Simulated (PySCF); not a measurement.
Gas-phase reaction: In(CH3)3 + 2 C3H7 (n-propyl) = InCH3 + 2 C4H10 (n-butane)

Computed with PySCF and rigid-rotor harmonic-oscillator thermochemistry at 1 bar. † marks an energy on the PBE0/def2-TZVP geometry and frequencies; other levels use their own. MP2 freezes the core. Open shells (unrestricted): C3H7 (n-propyl) (multiplicity 2); the rest are closed-shell singlets. In: scalar-relativistic def2 core potential, no spin-orbit coupling. InCH3: computed as isolated molecules; such fragments, hydroxides, amides, oligomers or adducts are transient or little studied in the gas. MP2 isn't extrapolated to the basis-set limit.

ωB97M-V/def2-TZVP† gives ΔH°(298 K) = -367 kJ.

Problem. What do MP2/def2-TZVPP†, LDA/def2-TZVP†, PBE0/def2-TZVP give?

Solution. MP2/def2-TZVPP†: -377 kJ; LDA/def2-TZVP†: -409 kJ; PBE0/def2-TZVP: -357 kJ. For scale, ΔH°(298 K) is -367 kJ at this level, -364 kJ at ωB97X-V/def2-TZVP†, and runs from -409 to -276 kJ over the 15 levels computed.
